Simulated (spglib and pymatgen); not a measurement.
The cell below is in an arbitrary setting: basis, origin, orientation and order of atoms are not standard.

```xyz
35
Lattice="0.5111 14.9200 3.8977 0.5764 6.9261 -5.4309 -3.4346 14.5845 -3.6819" Properties=species:S:1:pos:R:3 pbc="T T T"
Fe    -1.6285    12.4304    -0.7228
Fe    -1.3712    12.9469    -5.7039
Mn    -1.2116    16.1517    -5.9288
O     -1.0647    18.2408     0.4550
O     -2.3570    13.3604    -2.2874
O     -2.5924    26.9489    -1.8151
O     -1.4239    22.0565    -2.9840
O      0.2085    24.2304    -2.6583
O     -0.6427    12.0168    -4.1393
O      0.1224    15.8866    -0.4389
O     -0.1157    18.0107    -2.1501
O     -0.8157    10.8549    -1.8355
O     -1.7885    15.8304    -2.5953
O     -2.6110    24.4107    -2.0901
O     -0.3777     7.4037    -0.2126
O     -0.5814    19.8002     2.2787
O     -1.4012    29.2471    -3.2837
O     -1.9072    20.4971    -4.8078
O     -0.5110    17.9764    -4.6762
O     -2.1839    14.5223    -4.5912
O     -2.3729    22.2866    -0.3789
O     -2.2755    25.1063    -7.1072
O      0.1038    13.3483    -0.7139
O     -2.1206    22.9930    -5.3016
O      0.3633    22.1171    -0.8527
O     -1.2111     9.5468    -3.8314
O     -2.6219    17.9735    -6.2141
P     -2.4642    29.1793    -4.3970
P     -2.6203    14.6050    -3.1158
P     -2.3193    21.8466    -4.2477
P     -0.1693    18.4507     1.7187
P     -0.3794    10.7722    -3.3109
P     -0.0244    11.1180     1.8680
Sb    -1.0874    23.2996    -1.4857
Sb    -1.4011    16.9978    -1.0434
```

**Question.** Reduce this cell to its standard setting and name the space group.

**Answer.** Trigonal, point group -3, Pearson symbol hR35; the primitive cell holds 35 atoms. Sites, in one of the equivalent choices of origin:

Space group R-3, hexagonal axes (No. 148); a = b = 8.5517 Å, c = 21.9269 Å, α = β = 90.00°, γ = 120.00°

| atom | site | symmetry | x | y | z |
|---|---|---|---|---|---|
| Mn | 3a | -3. | 0.0000 | 0.0000 | 0.0000 |
| Fe | 6c | 3. | 0.0000 | 0.0000 | 0.1467 |
| Sb | 6c | 3. | 0.0000 | 0.0000 | 0.3558 |
| P | 18f | 1 | 0.2950 | 0.0069 | 0.2509 |
| O | 18f | 1 | 0.2179 | 0.0616 | 0.3068 |
| O | 18f | 1 | 0.1466 | 0.2117 | 0.4082 |
| O | 18f | 1 | 0.1972 | 0.1972 | 0.8077 |
| O | 18f | 1 | 0.1698 | 0.1822 | 0.0805 |

The structure is the DFT-relaxed one (GGA, GGA+U or r2SCAN) of Materials Project entry mp-725423. By spglib and pymatgen, symprec 0.01 Å.
